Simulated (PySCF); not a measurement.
Gas-phase reaction: 2 SnH2F2 + 6 CH2 ⇌ 2 SnH4 + C4H6 (butadiene) + CH2FCF3

Energies from PySCF, thermal terms from the rigid-rotor harmonic-oscillator model, ideal gas at 1 bar. † marks an energy on the PBE0/def2-TZVP geometry and frequencies. MP2 freezes the core. Open shells (unrestricted): CH2 (multiplicity 3); the rest are closed-shell singlets. B3LYP is the form with VWN-RPA correlation. Sn: scalar-relativistic def2 core potential, no spin-orbit coupling. SnH2F2: computed as isolated molecules; such fragments, hydroxides, amides, oligomers or adducts are transient or little studied in the gas. MP2 isn't extrapolated to the basis-set limit; its ΔH°(298 K) is -1849.4 kJ in def2-SVP and -1871.8 kJ in def2-TZVPP. The harmonic model lacks anharmonicity and excited electronic states, which grow with temperature; levels with a mode under 35 cm⁻¹ are left out. Internal rotation in C4H6 (butadiene), CH2FCF3 is treated as a harmonic vibration of one conformer, which makes the entropy rough.

ΔH° and ΔS° at 298 K: B3LYP/def2-TZVP† -1836 kJ, -706 J/K; BLYP/def2-TZVP† -1828 kJ, -706 J/K; MP2/def2-SVP† -1849 kJ, -706 J/K.

Problem. With the heat capacities included, give log10 K (1 bar) at 500, 800, 1000, 1400, 1600 K from B3LYP/def2-TZVP†, BLYP/def2-TZVP†, MP2/def2-SVP†.

Solution. 
| T (K) | B3LYP/def2-TZVP† | BLYP/def2-TZVP† | MP2/def2-SVP† |
|---|---|---|---|
| 500 | 154.5 | 153.7 | 155.9 |
| 800 | 82.1 | 81.6 | 83.0 |
| 1000 | 58.0 | 57.6 | 58.7 |
| 1400 | 30.7 | 30.4 | 31.2 |
| 1600 | 22.2 | 21.9 | 22.6 |
